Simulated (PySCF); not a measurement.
Gas-phase reaction: AgI + AgBr ⇌ 2 Ag + IBr

Method: PySCF energies plus ideal-gas RRHO corrections (1 bar). † marks an energy on the PBE0/def2-TZVP geometry and frequencies; other levels use their own. MP2 and CCSD(T) freeze the core. Open shells (unrestricted): Ag (multiplicity 2); the rest are closed-shell singlets. B3LYP is the form with VWN-RPA correlation. Ag, I: scalar-relativistic def2 core potential, no spin-orbit coupling. Br: all electrons, no relativistic terms. MP2 isn't extrapolated to the basis-set limit. CCSD(T) isn't extrapolated to the basis-set limit.

```tsv
level	ΔH°(298 K), kJ
B3LYP/def2-TZVP†	___
CCSD(T)/def2-SVP†	345
CCSD(T)/def2-TZVPP†	___
HF/def2-TZVP†	293
MP2/def2-SVP†	356
PBE/def2-TZVP†	___
PBE0/def2-QZVP†	319
PBE0/def2-TZVP	314
r2SCAN/def2-TZVP†	___
LDA/def2-TZVP†	346
```

Q: Some entries are withheld; supply them.

A: 
- B3LYP/def2-TZVP†, ΔH°(298 K), kJ: 294
- CCSD(T)/def2-TZVPP†, ΔH°(298 K), kJ: 328
- PBE/def2-TZVP†, ΔH°(298 K), kJ: 303
- r2SCAN/def2-TZVP†, ΔH°(298 K), kJ: 330
